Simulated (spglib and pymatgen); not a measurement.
This cell was written in a non-standard basis with a shifted origin.

```
Tb2Ga3Cu
1.0
    5.77603    -1.03175    -6.10203
    7.20221     0.11583     2.16301
   -2.40876    -0.87945     8.06760
Cu Ga Tb
1 3 2
Direct
  0.21122   0.32107   0.30895
  0.37432   0.73952   0.89050
  0.31954   0.60024   0.36311
  0.19084   0.16459   0.79876
  0.75330   0.71669   0.57999
  0.81542   0.18563   0.11105
```

Find the space group, the conventional cell and the occupied Wyckoff positions.

Trigonal, point group 3m, Pearson symbol hP6; the primitive cell holds 6 atoms. Sites, in one of the equivalent choices of origin:

Space group P3m1 (No. 156); a = 4.3422 Å, b = 4.3422 Å, c = 7.2668 Å, α = 90.00°, β = 90.00°, γ = 120.00°

```json
[
 {"atom": "Tb", "site": "1b", "symmetry": "3m.", "x": "0.3333", "y": "0.6667", "z": "0.7310"},
 {"atom": "Tb", "site": "1b", "symmetry": "3m.", "x": "0.3333", "y": "0.6667", "z": "0.2621"},
 {"atom": "Ga", "site": "1c", "symmetry": "3m.", "x": "0.6667", "y": "0.3333", "z": "0.4789"},
 {"atom": "Ga", "site": "1c", "symmetry": "3m.", "x": "0.6667", "y": "0.3333", "z": "0.0433"},
 {"atom": "Ga", "site": "1a", "symmetry": "3m.", "x": "0.0000", "y": "0.0000", "z": "0.9516"},
 {"atom": "Cu", "site": "1a", "symmetry": "3m.", "x": "0.0000", "y": "0.0000", "z": "0.5331"}
]
```

The structure is the DFT-relaxed one (GGA, GGA+U or r2SCAN) of Materials Project entry mp-1217694. By spglib and pymatgen, symprec 0.01 Å.
